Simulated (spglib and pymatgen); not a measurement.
Simulated powder pattern, Fe Kα, λ = 1.93735 Å (kinematic, ideal powder, no thermal factors, no anomalous dispersion; the 14 strongest lines at most, above 1 %, up to 2θ = 90°):

```
2θ (°)  I/Imax (%)
------  ----------
22.00           15
29.43           20
33.35          100
35.64           38
36.98           41
39.57           62
47.44           22
52.30           27
60.16           18
62.57           14
65.58           20
66.66           15
70.04           12
75.48           12
```

Task: To which candidate does the pattern belong?
A) Ba2MnV2HO9, P2₁/m (No. 11), a = 8.0009 Å, b = 6.3303 Å, c = 9.1636 Å, α = γ = 90.00°, β = 111.92°
B) Ba2V2FeHO9, P2₁/m (No. 11), a = 8.0209 Å, b = 6.2677 Å, c = 9.3207 Å, α = γ = 90.00°, β = 112.94°
C) BaV2Cu3H2O10, C2/m (No. 12), a = 10.3199 Å, b = 5.9883 Å, c = 7.8458 Å, α = γ = 90.00°, β = 118.11°
D) BaV2Ni3H2O10, C2/m (No. 12), a = 10.3476 Å, b = 5.9428 Å, c = 7.8383 Å, α = γ = 90.00°, β = 116.13°

Result: A, Ba2MnV2HO9, P2₁/m (No. 11), a = 8.0009 Å, b = 6.3303 Å, c = 9.1636 Å, α = γ = 90.00°, β = 111.92°

Other candidates: Ba2V2FeHO9, DFT-relaxed, Materials Project mp-1192499; BaV2Ni3H2O10, DFT-relaxed, Materials Project mp-1205427; BaV2Cu3H2O10, DFT-relaxed, Materials Project mp-697492.

Structure: Materials Project mp-1192656, relaxed with DFT. (spglib and pymatgen; tolerance 0.01 Å.)
